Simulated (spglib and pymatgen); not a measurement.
# BaEr$_{2}$CoO$_{5}$: one structure

Space group Immm (No. 71); a = 3.659 Å, b = 5.715 Å, c = 11.480 Å, α = 90.00°, β = 90.00°, γ = 90.00°

```tsv
atom	site	symmetry	x	y	z
Ba	2b	mmm	0.5000	0.0000	0.0000
Er	4i	mm2	0.0000	0.0000	0.2951
Co	2d	mmm	0.0000	0.5000	0.0000
O	8l	m..	0.0000	0.2586	0.1532
O	2c	mmm	0.0000	0.0000	0.5000
```

### Question
With the formal charges Ba +2, Er +3, Co +2, O -2, give the electrostatic site potentials and the Ewald energy per formula unit.

### Answer
Ewald energy -245.27 eV per BaEr2CoO5 (-23664 kJ/mol). Potentials: Ba (2b) -17.84 V, Er (4i) -31.13 V, Co (2d) -26.62 V, O (8l) 21.15 V, O (2c) 22.80 V (zero of potential: the cell average). This is the point-charge term alone, without repulsion, polarisation or covalency.

Structure: Materials Project mp-18746, relaxed with DFT. (spglib and pymatgen; tolerance 0.01 Å.)
